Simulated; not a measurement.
Related cells compared by their band gap.

Cell A: a sheet of composition C12, 12 atoms, hexagonal cell of 6.89 Å (41.1 Å²), symmetry P6/mmm, 0.0 Å thick under 16 Å of vacuum, in-plane vectors relaxed; planes from bottom to top: C12, all atoms in one plane; a model cell; spin state with PBE: run without spin, k-point mesh 6×6×1.
```yaml
crystal:
  lattice:
    - [6.88709, 0.00000, 0.00000]
    - [-3.44355, 5.96440, 0.00000]
    - [0.00000, 0.00000, 16.00000]
  atoms:
    - { symbol: C, position: [0.20685, 0.00000, 0.50000] }
    - { symbol: C, position: [0.41130, 0.00000, 0.50000] }
    - { symbol: C, position: [0.20685, 0.20685, 0.50000] }
    - { symbol: C, position: [0.41130, 0.41130, 0.50000] }
    - { symbol: C, position: [0.00000, 0.20685, 0.50000] }
    - { symbol: C, position: [0.00000, 0.41130, 0.50000] }
    - { symbol: C, position: [0.79315, 0.00000, 0.50000] }
    - { symbol: C, position: [0.58870, 0.00000, 0.50000] }
    - { symbol: C, position: [0.79315, 0.79315, 0.50000] }
    - { symbol: C, position: [0.58870, 0.58870, 0.50000] }
    - { symbol: C, position: [0.00000, 0.79315, 0.50000] }
    - { symbol: C, position: [0.00000, 0.58870, 0.50000] }
```

Cell B: a sheet of composition Si12, 12 atoms, hexagonal cell of 10.98 Å (104.5 Å²), symmetry P6/mmm, 0.0 Å thick under 16 Å of vacuum, in-plane vectors relaxed; planes from bottom to top: Si12, all atoms in one plane; a model cell; spin state with PBE: run without spin, k-point mesh 4×4×1.
```yaml
crystal:
  lattice:
    - [10.98300, 0.00000, 0.00000]
    - [-5.49150, 9.51156, 0.00000]
    - [0.00000, 0.00000, 16.00000]
  atoms:
    - { symbol: Si, position: [0.20531, 0.00000, 0.50000] }
    - { symbol: Si, position: [0.40636, 0.00000, 0.50000] }
    - { symbol: Si, position: [0.20531, 0.20531, 0.50000] }
    - { symbol: Si, position: [0.40636, 0.40636, 0.50000] }
    - { symbol: Si, position: [0.00000, 0.20531, 0.50000] }
    - { symbol: Si, position: [0.00000, 0.40636, 0.50000] }
    - { symbol: Si, position: [0.79469, 0.00000, 0.50000] }
    - { symbol: Si, position: [0.59364, 0.00000, 0.50000] }
    - { symbol: Si, position: [0.79469, 0.79469, 0.50000] }
    - { symbol: Si, position: [0.59364, 0.59364, 0.50000] }
    - { symbol: Si, position: [0.00000, 0.79469, 0.50000] }
    - { symbol: Si, position: [0.00000, 0.59364, 0.50000] }
```

All numbers come from an electronic-structure code, plane waves with PAW, the program's default PAW set, cutoff 420 eV, 500 eV for r2SCAN. The structures are at rest with PBE; other levels are single points on them. Neutral cells; Fermi-Dirac smearing of at most 0.05 eV in the solids, energies taken to zero width. The lattices are those relaxed with PBE, so at other levels the solids can be strained, which adds to the spread. The structures are the rest points that the relaxations reached, not proven lowest. A dispersion term ran beside these levels; it doesn't touch the electrons. Gaps are highest filled to lowest empty Kohn-Sham level on the run's k-point mesh, states of defects and surfaces included; edges off the mesh make the true gap smaller, and under 0.08 eV counts as none.

Problem. Predict the band gap (eV) of each cell with PBE.

Solution. 
```
cell   PBE
----  ----
A     0.47
B     none
```

With PBE the value of A exceeds that of B by 0.47 eV.

Problem. How do the other levels compare?

Solution. 
```csv
cell,r2SCAN
A,0.53
B,none
```

With r2SCAN the value of A exceeds that of B by 0.53 eV.
